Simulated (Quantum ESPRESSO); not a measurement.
How field gradients follow strain in LiCaH3 (R-3c)

```yaml
crystal:
  lattice:
    - [2.60557, 1.50432, 4.14244]
    - [-2.60557, 1.50432, 4.14244]
    - [0.00000, -3.00865, 4.14244]
  atoms:
    - { symbol: Li, position: [0.00000, 0.00000, 0.00000] }
    - { symbol: Li, position: [0.50000, 0.50000, 0.50000] }
    - { symbol: Ca, position: [0.25000, 0.25000, 0.25000] }
    - { symbol: Ca, position: [0.75000, 0.75000, 0.75000] }
    - { symbol: H, position: [0.69460, 0.80540, 0.25000] }
    - { symbol: H, position: [0.30540, 0.19460, 0.75000] }
    - { symbol: H, position: [0.25000, 0.69460, 0.80540] }
    - { symbol: H, position: [0.75000, 0.30540, 0.19460] }
    - { symbol: H, position: [0.80540, 0.25000, 0.69460] }
    - { symbol: H, position: [0.19460, 0.75000, 0.30540] }
```
The cell was made here from a computed Materials Project entry: atoms relaxed in the unchanged cell (PBE without dispersion, pw.x of a modified build of Quantum ESPRESSO, symmetry kept). The parent is LiCaH3 in R-3c; whether this form has been observed was not checked. Stability against distortions was not tested.

The last row's change in full: strained by +2 % along the unique axis and by -1 % across it, atoms relaxed (PBE, pw.x of Quantum ESPRESSO); the other rows go along the same path.

Method: field gradients by a PBE PAW density (pw.x of Quantum ESPRESSO, JTH datasets) with the all-electron reconstruction of Petrilli and co-workers, 30 Ha, k-mesh 5×5×5 through Γ. Values are those of the named site's first atom. Cores are frozen. Against all-electron runs on small test molecules, this scheme's |Vzz| missed by +6 % on Li, −3 to +1 % on H. Ca had no test against all-electron runs.

Unchanged cell: Vzz Ca (a.u.) = 0.084.

Task: How do these values move along the path (axial strain (%): -2, +2)?

Result: 
```tsv
axial strain (%)	Vzz Ca (a.u.)
-2	0.068
0	0.084
+2	0.110
```
